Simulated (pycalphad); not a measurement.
**Phase fractions of Ti-4.23Fe (at.%)**

Computed with pycalphad from the COST 507 light-alloy database (1999), at 1 atm. The data set is of 1999 and partly superseded. Phase fractions are per mole of atoms. Diffusion is slow at the low end, where real alloys seldom reach equilibrium.

```
T (K)  liquid    bcc    hcp   FETI
-----  ------  -----  -----  -----
1870    1.000      -      -      -
1790    0.249  0.751      -      -
1710        -  1.000      -      -
1030        -  0.848  0.152      -
950         -  0.509  0.491      -
870         -  0.366  0.634      -
790         -      -  0.916  0.084
710         -      -  0.916  0.084
630         -      -  0.915  0.085
550         -      -  0.915  0.085
```

Database names, with the compositions (at.%) that they take in these runs: FETI: Ti 50 Fe 50.
